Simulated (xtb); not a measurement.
Job for xtb: GFN2-xTB on CH3FOPb (SMILES C[O][Pb][F]), a point of a torsion scan.

```
$ xtb mol.xyz --gfn 2 --opt vtight --chrg 0 --uhf 0 --input xcontrol
7

C     -0.88604745    -0.07096561     0.14630614
O     -0.06038861     1.04798589     0.18409419
Pb     1.82409258     1.03654998    -0.10478182
F      2.61155210     3.07886961     0.07385048
H     -0.81868884    -0.62034891    -0.82674510
H     -1.93233436     0.32478303     0.20660356
H     -0.74760433    -0.74762763     0.99851956
$constrain
  force constant=1.0
  dihedral: 1,2,3,4,180.0
$end
```

It printed:

```
[...]
           -------------------------------------------------
          |                Calculation Setup                |
           -------------------------------------------------



           -------------------------------------------------
          |                 G F N 2 - x T B                 |
           -------------------------------------------------

        Reference                      10.1021/acs.jctc.8b01176
      * Hamiltonian:
        H0-scaling (s, p, d)           1.850000    2.230000    2.230000
        zeta-weighting                 0.500000
      * Dispersion:
        s8                             2.700000
        a1                             0.520000
        a2                             5.000000
        s9                             5.000000
      * Repulsion:
        kExp                           1.500000    1.000000
        rExp                           1.000000
      * Coulomb:
        alpha                          2.000000
        third order                    shell-resolved
        anisotropic                    true
        a3                             3.000000
        a5                             4.000000
        cn-shift                       1.200000
        cn-exp                         4.000000
        max-rad                        5.000000


          ...................................................
          :                      SETUP                      :
          :.................................................:
          :  # basis functions                  19          :
          :  # atomic orbitals                  19          :
          :  # shells                           11          :
          :  # electrons                        24          :
          :  max. iterations                   250          :
          :  Hamiltonian                  GFN2-xTB          :
          :  restarted?                      false          :
          :  GBSA solvation                  false          :
          :  PC potential                    false          :
          :  electronic temp.          300.0000000     K    :
          :  accuracy                    1.0000000          :
          :  -> integral cutoff          0.2500000E+02      :
          :  -> integral neglect         0.1000000E-07      :
          :  -> SCF convergence          0.1000000E-05 Eh   :
          :  -> wf. convergence          0.1000000E-03 e    :
          :  Broyden damping             0.4000000          :
          :  net charge                          0          :
          :  unpaired electrons                  0          :
          ...................................................

 iter      E             dE          RMSdq      gap      omega  full diag
   1    -14.7582010 -0.147582E+02  0.719E+00    4.22       0.0  T
   2    -14.8132926 -0.550916E-01  0.339E+00    3.13       1.0  T
   3    -14.8143537 -0.106118E-02  0.206E+00    2.87       1.0  T
   4    -14.8144517 -0.979899E-04  0.544E-01    3.04       1.0  T
   5    -14.8146098 -0.158070E-03  0.192E-01    2.97       1.0  T
   6    -14.8146090  0.764602E-06  0.730E-02    2.98       1.0  T
   7    -14.8146118 -0.277850E-05  0.233E-02    2.97       1.6  T
   8    -14.8146119 -0.126398E-06  0.554E-03    2.97       6.8  T
   9    -14.8146120 -0.136480E-07  0.101E-03    2.97      37.4  T
  10    -14.8146120 -0.413154E-09  0.436E-04    2.97      86.8  T
  11    -14.8146120 -0.334293E-10  0.108E-04    2.97     349.7  T

   *** convergence criteria satisfied after 11 iterations ***

         #    Occupation            Energy/Eh            Energy/eV
      -------------------------------------------------------------
         1        2.0000           -0.8664471             -23.5772
       ...           ...                  ...                  ...
         6        2.0000           -0.5215010             -14.1908
         7        2.0000           -0.5186066             -14.1120
         8        2.0000           -0.4261991             -11.5975
         9        2.0000           -0.4169850             -11.3467
        10        2.0000           -0.3995676             -10.8728
        11        2.0000           -0.3981314             -10.8337
        12        2.0000           -0.3866854             -10.5222 (HOMO)
        13                         -0.2774269              -7.5492 (LUMO)
        14                         -0.1784842              -4.8568
        15                         -0.0556056              -1.5131
        16                          0.1058807               2.8812
        17                          0.1277481               3.4762
       ...                                ...                  ...
        19                          0.1947596               5.2997
      -------------------------------------------------------------
                  HL-Gap            0.1092585 Eh            2.9731 eV
             Fermi-level           -0.3320561 Eh           -9.0357 eV

 SCC (total)  
[...]
0545              -7.4846 (LUMO)
        14                         -0.1583396              -4.3086
        15                         -0.1006184              -2.7380
        16                          0.1491092               4.0575
        17                          0.1962071               5.3391
       ...                                ...                  ...
        19                          0.2094542               5.6995
      -------------------------------------------------------------
                  HL-Gap            0.1107133 Eh            3.0127 eV
             Fermi-level           -0.3304111 Eh           -8.9909 eV

 SCC (total)                   0 d,  0 h,  0 min,  0.002 sec
 SCC setup                      ...        0 min,  0.000 sec (  2.208%)
 Dispersion                     ...        0 min,  0.000 sec (  0.742%)
 classical contributions        ...        0 min,  0.000 sec (  0.289%)
 integral evaluation            ...        0 min,  0.000 sec ( 20.969%)
 iterations                     ...        0 min,  0.001 sec ( 32.626%)
 molecular gradient             ...        0 min,  0.001 sec ( 39.616%)
 printout                       ...        0 min,  0.000 sec (  3.175%)

         :::::::::::::::::::::::::::::::::::::::::::::::::::::
         ::                     SUMMARY                     ::
         :::::::::::::::::::::::::::::::::::::::::::::::::::::
         :: total energy             -14.785910520296 Eh    ::
         :: gradient norm              0.010294994357 Eh/a0 ::
         :: HOMO-LUMO gap              3.012661013537 eV    ::
         ::.................................................::
         :: SCC energy               -14.844037664731 Eh    ::
         :: -> isotropic ES            0.110064164210 Eh    ::
         :: -> anisotropic ES          0.005525000396 Eh    ::
         :: -> anisotropic XC          0.000405386244 Eh    ::
         :: -> dispersion             -0.003201364340 Eh    ::
         :: repulsion energy           0.058126811480 Eh    ::
         :: add. restraining           0.000000332956 Eh    ::
         :: total charge              -0.000000000000 e     ::
         :::::::::::::::::::::::::::::::::::::::::::::::::::::

           -------------------------------------------------
          |                Property Printout                |
           -------------------------------------------------

    * Orbital Energies and Occupations

         #    Occupation            Energy/Eh            Energy/eV
      -------------------------------------------------------------
         1        2.0000           -0.8662498             -23.5719
         2        2.0000           -0.6827438             -18.5784
         3        2.0000           -0.6610095             -17.9870
         4        2.0000           -0.5893733             -16.0377
         5        2.0000           -0.5112434             -13.9116
         6        2.0000           -0.5090146             -13.8510
         7        2.0000           -0.5019791             -13.6595
         8        2.0000           -0.4148501             -11.2886
         9        2.0000           -0.4115607             -11.1991
        10        2.0000           -0.4008297             -10.9071
        11        2.0000           -0.3949771             -10.7479
        12        2.0000           -0.3857677             -10.4973 (HOMO)
        13                         -0.2750545              -7.4846 (LUMO)
        14                         -0.1583396              -4.3086
        15                         -0.1006184              -2.7380
        16                          0.1491092               4.0575
        17                          0.1962071               5.3391
        18                          0.2039506               5.5498
        19                          0.2094542               5.6995
      -------------------------------------------------------------
                  HL-Gap            0.1107133 Eh            3.0127 eV
             Fermi-level           -0.3304111 Eh           -8.9909 eV

     #   Z          covCN         q      C6AA      α(0)
     1   6 C        3.629     0.069    19.824     6.412
     2   8 O        1.669    -0.512    23.150     6.495
Note: The following floating-point exceptions are signalling: IEEE_UNDERFLOW_FLAG IEEE_DENORMAL
normal termination of xtb
     3  82 Pb       1.555     0.880   426.994    43.443
     4   9 F        0.732    -0.525    15.211     4.606
     5   1 H        0.924     0.025     2.652     2.547
     6   1 H        0.924     0.033     2.541     2.493
     7   1 H        0.923     0.030     2.592     2.518

 Mol. C6AA /au·bohr⁶  :       1447.158014
 Mol. C8AA /au·bohr⁸  :     112092.046117
 Mol. α(0) /au        :         68.513726


Wiberg/Mayer (AO) data.
largest (>0.10) Wiberg bond orders for each atom

 ---------------------------------------------------------------------------
     #   Z sym  total        # sym  WBO       # sym  WBO       # sym  WBO
 ---------------------------------------------------------------------------
     1   6 C    3.960 --     2 O    1.008     6 H    0.974     5 H    0.969
                             7 H    0.966
     2   8 O    2.086 --     1 C    1.008     3 Pb   0.983
     3  82 Pb   1.832 --     2 O    0.983     4 F    0.762
     4   9 F    0.827 --     3 Pb   0.762
     5   1 H    0.999 --     1 C    0.969
     6   1 H    0.999 --     1 C    0.974
     7   1 H    0.999 --     1 C    0.966
 ---------------------------------------------------------------------------

Topologies differ in total number of bonds
Writing topology from bond orders to xtbtopo.mol

molecular dipole:
                 x           y           z       tot (Debye)
 q only:        0.757      -1.908      -0.858
   full:        0.832      -2.199      -0.977       6.472
molecular quadrupole (traceless):
                xx          xy          yy          xz          yz          zz
 q only:       13.060      -9.452     -18.222      -5.932      -4.279       5.163
  q+dip:       14.170     -11.499     -20.540      -6.631      -4.732       6.369
   full:       14.382     -11.286     -21.139      -6.456      -5.189       6.756

           -------------------------------------------------
          |                Geometry Summary                 |
           -------------------------------------------------

      molecular mass/u    :      257.2492743
   center of mass at/Å    :        1.8935573       1.1322826      -0.2872286
  moments of inertia/u·Å² :        0.6950855E+02   0.2409278E+03   0.3072514E+03
rotational constants/cm⁻¹ :        0.2425260E+00   0.6996964E-01   0.5486592E-01

 * 5 selected distances

     #   Z          #   Z                                           value/Å
     1   6 C        2   8 O                                       1.3826313
     2   8 O        3  82 Pb                                      2.0216417 (max)
     1   6 C        5   1 H                                       1.0963858 (min)
     1   6 C        6   1 H                                       1.0977100
     1   6 C        7   1 H                                       1.0986426

 * 3 distinct bonds (by element types)

   Z      Z             #   av. dist./Å        max./Å        min./Å
   1 H    6 C           3     1.0975795     1.0986426     1.0963858
   6 C    8 O           1     1.3826313     1.3826313     1.3826313
   8 O   82 Pb          1     2.0216417     2.0216417     2.0216417


optimized geometry written to: xtbopt.xyz


           -------------------------------------------------
          | TOTAL ENERGY              -14.785910520296 Eh   |
          | GRADIENT NORM               0.010294994357 Eh/α |
          | HOMO-LUMO GAP               3.012661013537 eV   |
           -------------------------------------------------

------------------------------------------------------------------------
------------------------------------------------------------------------
 total:
 SCF:
 ANC optimizer:
```

Convergence was not reached.

Warnings raised: the energy holds the restraint's term.

Cost: roughly 0.6 core-seconds.
